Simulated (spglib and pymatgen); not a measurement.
Space group Cmc2₁ (No. 36); a = 8.7798 Å, b = 11.0090 Å, c = 5.3770 Å, α = β = γ = 90.00°

| atom | site | symmetry | x | y | z |
|---|---|---|---|---|---|
| Ho | 4a | m.. | 0.0000 | 0.3982 | 0.0716 |
| Ho | 8b | 1 | 0.1934 | 0.1052 | 0.0238 |
| Ga | 4a | m.. | 0.0000 | 0.1932 | 0.4938 |
| O | 4a | m.. | 0.0000 | 0.2159 | 0.8325 |
| O | 4a | m.. | 0.0000 | 0.0384 | 0.3487 |
| O | 8b | 1 | 0.3396 | 0.0170 | 0.2973 |
| O | 8b | 1 | 0.1589 | 0.2644 | 0.3138 |

Q: List the spots of the zero-order Laue zone for the beam along [112].

A: one of each Friedel pair, out to 0.60 1/Å (kinematic intensities, thin crystal, no double diffraction; above 0.5 % of the strongest):

| hkl | g (1/Å) | d (Å) | I (%) |
|---|---|---|---|
| 1 1 -1 | 0.236 | 4.233 | 9.5 |
| 0 2 -1 | 0.260 | 3.846 | 12 |
| 2 -2 0 | 0.291 | 3.432 | 5.2 |
| 1 -3 1 | 0.349 | 2.865 | 49 |
| 3 -1 -1 | 0.399 | 2.503 | 10 |
| 3 -3 0 | 0.437 | 2.288 | 9.0 |
| 2 -4 1 | 0.467 | 2.139 | 7.1 |
| 2 2 -2 | 0.472 | 2.116 | 2.7 |
| 1 3 -2 | 0.475 | 2.105 | 2.0 |
| 3 1 -2 | 0.513 | 1.949 | 59 |
| 0 4 -2 | 0.520 | 1.923 | 100 |
| 4 -2 -1 | 0.525 | 1.906 | 8.5 |
| 4 -4 0 | 0.583 | 1.716 | 11 |
| 4 0 -2 | 0.588 | 1.700 | 23 |
| 3 -5 1 | 0.598 | 1.672 | 0.9 |
| 1 -5 2 | 0.598 | 1.672 | 3.9 |

Structure: Materials Project mp-31114, relaxed with DFT. Analysis: spglib and pymatgen, 0.01 Å.
